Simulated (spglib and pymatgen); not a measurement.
This cell was written in a non-standard basis with a shifted origin.

```cif
data_As4Ba2Ni4
_chemical_formula_sum 'As4 Ba2 Ni4'
_space_group_name_H-M_alt 'P 1'
_space_group_IT_number 1
_cell_length_a 4.10404
_cell_length_b 4.10404
_cell_length_c 12.65309
_cell_angle_alpha 90.000
_cell_angle_beta 71.074
_cell_angle_gamma 90.000
loop_
_space_group_symop_operation_xyz
  'x, y, z'
loop_
_atom_site_label
_atom_site_type_symbol
_atom_site_fract_x
_atom_site_fract_y
_atom_site_fract_z
_atom_site_occupancy
As1 As 0.76279 0.59655 0.00433 1
As2 As 0.76279 0.09655 0.50433 1
As3 As 0.45031 0.59655 0.31681 1
As4 As 0.45031 0.09655 0.81681 1
Ba1 Ba 0.10655 0.59655 0.66057 1
Ba2 Ba 0.10655 0.09655 0.16057 1
Ni1 Ni 0.85655 0.59655 0.41057 1
Ni2 Ni 0.35655 0.09655 0.41057 1
Ni3 Ni 0.35655 0.59655 0.91057 1
Ni4 Ni 0.85655 0.09655 0.91057 1
```

Q: Reduce this cell to its standard setting and name the space group.

A: Tetragonal, point group 4/mmm, Pearson symbol tI10; the primitive cell holds 5 atoms. Sites, in one of the equivalent choices of origin:

Space group I4/mmm (No. 139); a = 4.1040 Å, b = 4.1040 Å, c = 11.9690 Å, α = 90.00°, β = 90.00°, γ = 90.00°

| atom | site | symmetry | x | y | z |
|---|---|---|---|---|---|
| Ba | 2a | 4/mmm | 0.0000 | 0.0000 | 0.0000 |
| Ni | 4d | -4m2 | 0.0000 | 0.5000 | 0.2500 |
| As | 4e | 4mm | 0.0000 | 0.0000 | 0.3438 |

Structure: Materials Project mp-568280, relaxed with DFT. (spglib and pymatgen; tolerance 0.01 Å.)
